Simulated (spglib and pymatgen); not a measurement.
## KReO₄ structure problem

KReO₄: tetragonal, a = 5.6842 Å, b = 5.6842 Å, c = 12.5224 Å, α = 90.00°, β = 90.00°, γ = 90.00°.

Problem. Give the spacings of the planes (-2 3 2) and (-1 1 0) and the angle between them.

Solution. d(-2 3 2) = 1.529 Å, d(-1 1 0) = 4.019 Å, angle between normals 18.0°; both lie in the zone [-2 -2 1].

Problem. Compute d for (-1 2 2) and (213) and their interplanar angle.

Solution. d(-1 2 2) = 2.355 Å, d(213) = 2.171 Å, angle between normals 78.7°; both lie in the zone [4 7 -5].

Problem. Give the spacings of the planes (0 3 -2) and (3 0 -2) and the angle between them.

Solution. d(0 3 -2) = 1.814 Å, d(3 0 -2) = 1.814 Å, angle between normals 85.2°; both lie in the zone [-2 -2 -3].

The structure is the DFT-relaxed one (GGA, GGA+U or r2SCAN) of Materials Project entry mp-4757. By spglib and pymatgen, symprec 0.01 Å.
